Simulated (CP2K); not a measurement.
A self-consistent single point of CdS (P1, 2 atoms in the cell) with CP2K.

Method of the run: LDA (Pade form), GPW, DZVP-MOLOPT-SR-GTH basis, GTH-PADE potentials (GTH_POTENTIALS) (CP2K).

```
CdS
1.0
    4.16197     0.00000     0.00000
    2.08098     3.60437     0.00000
    2.08098     1.20146     3.39823
Cd S
1 1
Cartesian
 -0.02229   0.00630  -0.00707
  2.10327   1.19516   0.85663
```

Reference input (self-consistent single point, DFT PBE, GPW, DZVP-MOLOPT-SR-GTH basis, GTH-PBE potentials (GTH_POTENTIALS)): CUTOFF = 500 Ry; REL_CUTOFF = 60 Ry; SMEAR/METHOD = FERMI_DIRAC; ELECTRONIC_TEMPERATURE = 580.23 K; KPOINTS/SCHEME = MONKHORST-PACK 7 7 7; XC_FUNCTIONAL = PBE; Cd/BASIS_SET = DZVP-MOLOPT-SR-GTH; Cd/POTENTIAL = GTH-PBE-q12; S/BASIS_SET = DZVP-MOLOPT-SR-GTH; S/POTENTIAL = GTH-PBE-q6; METHOD = GPW; EPS_DEFAULT = 1e-10. This run's input differs from it in these lines:

```diff
@@ -42,3 +42,3 @@
     &XC
-      &XC_FUNCTIONAL PBE
+      &XC_FUNCTIONAL PADE
       &END XC_FUNCTIONAL
@@ -73,3 +73,3 @@
       BASIS_SET DZVP-MOLOPT-SR-GTH
-      POTENTIAL GTH-PBE-q12
+      POTENTIAL GTH-PADE-q12
     &END KIND
@@ -77,3 +77,3 @@
       BASIS_SET DZVP-MOLOPT-SR-GTH
-      POTENTIAL GTH-PBE-q6
+      POTENTIAL GTH-PADE-q6
     &END KIND
```

The program printed (abridged):

```
 SCF WAVEFUNCTION OPTIMIZATION

  Step     Update method      Time    Convergence         Total energy    Change
     1 NoMix/Diag. 0.20E+00      -     1.66932080       -56.3802385175 -5.64E+01
     2 Broy./Diag. 0.20E+00      -     0.05188693       -56.4976643053 -1.17E-01
     3 Broy./Diag. 0.20E+00      -     0.07454640       -56.4209322017  7.67E-02
     4 Broy./Diag. 0.20E+00      -     0.01619165       -56.3600116029  6.09E-02
     5 Broy./Diag. 0.20E+00      -     0.00384339       -56.3190318146  4.10E-02
     6 Broy./Diag. 0.20E+00      -     0.00274250       -56.3235149103 -4.48E-03
     7 Broy./Diag. 0.20E+00      -     0.00030292       -56.3317035631 -8.19E-03
     8 Broy./Diag. 0.20E+00      -     0.00006697       -56.3322494816 -5.46E-04
     9 Broy./Diag. 0.20E+00      -     0.00000384       -56.3320943176  1.55E-04
    10 Broy./Diag. 0.20E+00      -     0.00000467       -56.3320946112 -2.94E-07
    11 Broy./Diag. 0.20E+00      -     0.00000050       -56.3320947691 -1.58E-07
  *** SCF run converged in    11 steps ***

  Overlap energy of the core charge distribution:               0.00000000023475
  Self energy of the core charge distribution:                -98.03709906323351
  Core Hamiltonian energy:                                     29.26960986656376
  Hartree energy:                                              21.16525268088460
  Exchange-correlation energy:                                 -8.72985807285911
  Electronic entropic energy:                                  -0.00000018071224
  Fermi energy:                                                 0.11739379329498

  Total energy:                                               -56.33209476912110
  Total energy (extrapolated to T->0):                        -56.33209467876498

   [... lines left out ...]

 STRESS| Analytical stress tensor [bar]
 STRESS|                        x                   y                   z
 STRESS|      x       -2.41324432809E+04  -6.08877752236E+03  -4.56006759445E+03
 STRESS|      y       -6.08877752236E+03  -2.80112947864E+04   1.57642729238E+03
 STRESS|      z       -4.56006759445E+03   1.57642729238E+03  -2.24456907762E+04
 STRESS| 1/3 Trace                                            -2.48631429478E+04
```

The run converged in 11 iterations. Against the reference run the pressure goes from 2.36 to -2.49 GPa, the largest force goes from 0.246 to 0.228 eV/Å and the gap on the mesh goes from 1.038 to 0.744 eV.

The starting cell comes from a database of computed structures (which also holds hypothetical and non-ambient phases and stackings), without a prior relaxation at this level. Its atoms were displaced at random from the sites of space group no. 216. Values carry the incompleteness of an atom-centred basis.

Cost on one core of a shared machine: roughly 30 s.
